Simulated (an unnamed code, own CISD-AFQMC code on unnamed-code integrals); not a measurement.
CH2Si, SMILES `[C]=[SiH2]` (near-degenerate singlet) (charge 0, multiplicity 1). This singlet lies within 0.05 eV of the relaxed triplet at the level B3LYP/cc-pVTZ // B3LYP-D3(BJ)/def2-TZVP (unnamed code).

Cartesian coordinates (Å):
```xyz
4

C      1.7048    -0.1482     0.0054
Si    -0.0632     0.0041    -0.0002
H     -0.7077     1.3336    -0.0026
H     -0.9339    -1.1895    -0.0026
```
Charge 0, spin multiplicity 1.

Frozen-core energies in cc-pVDZ from the unnamed code at a geometry from B3LYP-D3(BJ)/def2-TZVP; the HF reference has <S^2> = 0.00 (restricted, and unstable towards unrestricted orbitals) and the T1 diagnostic is 0.024.

| level | energy (Ha) |
|---|---|
| HF | -327.74576 |
| MP2 | -327.94258 |
| CCSD | -327.98489 |

### Question
Estimate the energies of CCSD(T), CCSDT, CCSDT(Q), phaseless AFQMC, CISD trial (own CISD-AFQMC code on the unnamed code integrals; ±0.39 mHa) and CCSDTQ, and give each level's difference from CCSDTQ.

### Answer

| level | energy (Ha) | difference from CCSDTQ (mHa) |
|---|---|---|
| MP2 | -327.94258 | 54.87 |
| CCSD | -327.98489 | 12.56 |
| CCSD(T) | -327.99500 | 2.46 |
| CCSDT | -327.99653 | 0.92 |
| CCSDT(Q) | -327.99744 | 0.01 |
| phaseless AFQMC, CISD trial (own CISD-AFQMC code on the unnamed code integrals; ±0.39 mHa) | -327.99645 | 1.01 |
| CCSDTQ | -327.99745 | 0.00 |
